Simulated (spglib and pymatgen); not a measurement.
## Na3Hg in I4/mmm

```cif
data_Hg2Na6
_chemical_formula_sum 'Na6 Hg2'
_space_group_name_H-M_alt 'I4/mmm'
_space_group_IT_number 139
_space_group_name_Hall '-I 4 2'
_cell_length_a 4.90173
_cell_length_b 4.90173
_cell_length_c 9.21981
_cell_angle_alpha 90.000
_cell_angle_beta 90.000
_cell_angle_gamma 90.000
loop_
_atom_site_label
_atom_site_type_symbol
_atom_site_symmetry_multiplicity
_atom_site_Wyckoff_symbol
_atom_site_fract_x
_atom_site_fract_y
_atom_site_fract_z
_atom_site_occupancy
Na1 Na 4 d 0.00000 0.50000 0.25000 1
Na2 Na 2 b 0.00000 0.00000 0.50000 1
Hg1 Hg 2 a 0.00000 0.00000 0.00000 1
```

Decompose the zone-centre vibrations into irreducible representations and say which are IR or Raman active.

Point group 4/mmm, 4 atoms in the primitive cell, 12 modes. Γ = B1g + Eg + 3A2u + 3Eu. Acoustic: A2u + Eu. IR active: 2A2u + 2Eu. Raman active: B1g + Eg. Silent: none. (Labels as in phonopy's character tables, standard setting.)

Structure: Materials Project mp-1186050, relaxed with DFT. Analysis: spglib and pymatgen, 0.01 Å.
